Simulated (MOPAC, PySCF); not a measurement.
H$_{7}$AlSi$_{2}$, SMILES `[SiH3][AlH][SiH3]`, neutral singlet in the gas phase. 

Cartesian coordinates (Å):
SMILES: [SiH3][AlH][SiH3]
```xyz
10

Si     2.1365     0.0293    -0.1646
Al    -0.0439    -0.1945     0.9635
Si    -2.1433     0.0804    -0.2969
H      2.0161     0.3294    -1.6282
H      2.9430    -1.2300    -0.0276
H      2.9448     1.1330     0.4554
H     -0.0622    -0.5421     2.5270
H     -3.3769     0.1292     0.5530
H     -2.1102     1.3309    -1.1263
H     -2.3040    -1.0657    -1.2553
```
Charge 0, spin multiplicity 1.

All levels are single points at this geometry (PBE-D3(BJ)/def2-TZVP); Pople sets use spherical d functions. Orbital energies aren't observables, and empty levels follow the basis.

```tsv
level	HOMO (eV)	LUMO (eV)	gap (eV)	dipole (D)	vertical IE, Delta-SCF (eV)
PBE-D3(BJ)/def2-TZVP in PySCF	-6.30	-3.16	3.14	0.25	8.90
B3LYP/3-21G in PySCF	-7.21	-2.52	4.70	0.46	–
B3LYP/6-311+G** in PySCF	-7.14	-2.57	4.57	0.36	–
B3LYP/6-31G* in PySCF	-7.02	-2.45	4.57	0.34	9.06
M06-2X/6-31G* in PySCF	-8.14	-1.68	6.46	0.38	–
PBE/6-31G* in PySCF	-6.23	-3.03	3.20	0.26	8.90
HF/6-31G* in PySCF	-9.57	0.40	9.97	0.50	8.59
PM6 in MOPAC	-9.52	-0.95	8.57	0.21	–
PM7 in MOPAC	-12.46	-2.30	10.16	3.81	–
```
